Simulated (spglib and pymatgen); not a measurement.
```yaml
crystal:
  lattice:
    - [0.00000, 5.14846, 5.14846]
    - [5.14846, 0.00000, 5.14846]
    - [5.14846, 5.14846, 0.00000]
  atoms:
    - { symbol: Cs, position: [0.25000, 0.25000, 0.25000] }
    - { symbol: Cs, position: [0.75000, 0.75000, 0.75000] }
    - { symbol: Ir, position: [0.00000, 0.00000, 0.00000] }
    - { symbol: Cl, position: [0.77285, 0.77285, 0.22715] }
    - { symbol: Cl, position: [0.22715, 0.22715, 0.77285] }
    - { symbol: Cl, position: [0.22715, 0.77285, 0.77285] }
    - { symbol: Cl, position: [0.77285, 0.22715, 0.22715] }
    - { symbol: Cl, position: [0.77285, 0.22715, 0.77285] }
    - { symbol: Cl, position: [0.22715, 0.77285, 0.22715] }
```

**Question.** Give it as an XYZ file.

**Answer.** 
```xyz
9
Lattice="0.0000 5.1485 5.1485 5.1485 0.0000 5.1485 5.1485 5.1485 0.0000" Properties=species:S:1:pos:R:3 pbc="T T T"
Cs     2.5742     2.5742     2.5742
Cs     7.7227     7.7227     7.7227
Ir     0.0000     0.0000     0.0000
Cl     5.1485     5.1485     7.9580
Cl     5.1485     5.1485     2.3389
Cl     7.9580     5.1485     5.1485
Cl     2.3389     5.1485     5.1485
Cl     5.1485     7.9580     5.1485
Cl     5.1485     2.3389     5.1485
```

The structure is the DFT-relaxed one (GGA, GGA+U or r2SCAN) of Materials Project entry mp-28651. By spglib and pymatgen, symprec 0.01 Å.
